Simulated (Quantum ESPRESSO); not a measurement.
Cs$_{2}$LiGaF$_{6}$ (changed cell): field gradients at the nuclei

```
Cs2GaLiF6
1.0
    6.36088     0.00000     0.00000
   -3.18044     5.50868     0.00000
    0.00000     0.00000     5.17960
Cs Li Ga F
2 1 1 6
Direct
  0.66667   0.33333   0.72405
  0.33333   0.66667   0.27595
  0.00000   0.00000   0.50000
  0.00000   0.00000   0.00000
  0.27670   0.13835   0.22929
  0.72330   0.86165   0.77071
  0.86165   0.13835   0.22929
  0.13835   0.86165   0.77071
  0.86165   0.72330   0.22929
  0.13835   0.27670   0.77071
```
The cell was made here from a computed Materials Project entry: Cs1 and its equivalents moved by 0.04 Å along (0.00, 0.00, -1.00), space group kept. The parent is Cs2LiGaF6 in P-3m1; whether this form has been observed was not checked. Stability against distortions was not tested.

Computed: field gradients by a PBE PAW density (pw.x of a modified build of Quantum ESPRESSO, JTH datasets) with the all-electron reconstruction of Petrilli and co-workers, 22.5 Ha, k-mesh 4×4×5 through Γ.

| site | site symmetry | Vzz (10²¹ V/m²) | η_Q | ∣C_Q∣ (MHz) |
|---|---|---|---|---|
| Cs (atoms 1, 2) | 3m | 3.55 | 0.00 | 0.29 (¹³³Cs) |
| Li (atom 3) | -3m | under 0.2 | – | under 0.19 (⁷Li) |
| Ga (atom 4) | -3m | -2.15 | 0.00 | 8.91 (⁶⁹Ga) |
| F (atoms 5, 6, 7, 8, 9, 10) | m | 8.67 | 0.22 | – |

Quadrupole moments taken as inputs (sizes, barn, from the tables of PySCF and pymatgen): ¹³³Cs 0.00343, ⁷Li 0.0401, ⁶⁹Ga 0.171.

Convention: |Vzz| is the largest principal value, η_Q = (Vxx − Vyy)/Vzz, |C_Q| = |eQVzz/h|. Cores are frozen. Against all-electron runs on small test molecules, this scheme's |Vzz| missed by −8 % on Ga, −6 to +4 % (−29 % in KF) on F. Cs had no test against all-electron runs. Spin–orbit coupling is left out, a limit on Cs.
